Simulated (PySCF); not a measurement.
Gas-phase reaction: 2 GaOH + 4 OH ⇌ Ga₂H₆ + 6 O

Method: PySCF energies plus ideal-gas RRHO corrections (1 bar). † marks an energy on the PBE0/def2-TZVP geometry and frequencies; other levels use their own. MP2 freezes the core. 6-31G* has spherical d functions here. Open shells (unrestricted): OH (multiplicity 2, electronic degeneracy 4), O (multiplicity 3, electronic degeneracy 9); the rest are closed-shell singlets. Spin-orbit splitting is ignored; it lowers the true energy and changes the entropy of OH, O. B3LYP is the form with VWN-RPA correlation. Ga: all electrons, no relativistic terms. GaOH, Ga₂H₆: computed as isolated molecules; such fragments, hydroxides, amides, oligomers or adducts are transient or little studied in the gas. MP2 isn't extrapolated to the basis-set limit; its ΔH°(298 K) is 1649.3 kJ in def2-SVP and 1815.0 kJ in def2-TZVPP. The harmonic model lacks anharmonicity and excited electronic states, which grow with temperature; levels with a mode under 35 cm⁻¹ are left out.

ΔH° and ΔS° at 298 K: B3LYP/def2-TZVP† 1813 kJ, 36 J/K; BLYP/def2-TZVP† 1913 kJ, 36 J/K; HF/6-31G* 794 kJ, 39 J/K; HF/def2-TZVP† 921 kJ, 36 J/K; MP2/def2-TZVPP† 1815 kJ, 36 J/K.

Problem. With the heat capacities included, give log10 K (1 bar) at 500, 800, 1200, 1800, 2000 K from B3LYP/def2-TZVP†, BLYP/def2-TZVP†, HF/6-31G*, HF/def2-TZVP†, MP2/def2-TZVPP†.

Solution. 
| T (K) | B3LYP/def2-TZVP† | BLYP/def2-TZVP† | HF/6-31G* | HF/def2-TZVP† | MP2/def2-TZVPP† |
|---|---|---|---|---|---|
| 500 | -187.5 | -197.9 | -80.9 | -94.2 | -187.6 |
| 800 | -116.1 | -122.6 | -49.4 | -57.8 | -116.2 |
| 1200 | -76.1 | -80.4 | -31.6 | -37.2 | -76.1 |
| 1800 | -49.0 | -51.9 | -19.3 | -23.1 | -49.0 |
| 2000 | -43.5 | -46.1 | -16.7 | -20.2 | -43.5 |
